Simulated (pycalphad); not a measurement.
CALPHAD calculation (pycalphad, COST 507 light-alloy database (1999)), 1 atm. The database dates from 1999; later assessments differ in places, in temperatures and in the compounds included. Diffusion is slow at the low end, where real alloys seldom reach equilibrium.

**Mg-1.46Zn-10.13Cu (at.%): equilibrium cooling sequence**

| T (°C) | phases above | phases below |
|---|---|---|
| 544.5 | liquid | hcp + liquid |
| 475.2 | hcp + liquid | CUMG2 + hcp + liquid |
| 440.3 | CUMG2 + hcp + liquid | CUMG2 + hcp + LAVES_C15 |

Changes were sought between steps of 20 K, so a narrower field can be missed.

Database names, with the compositions (at.%) that they take in these runs: CUMG2: Mg 67 Cu 33; LAVES_C15: Zn 32-36 Mg 33 Cu 30-34.
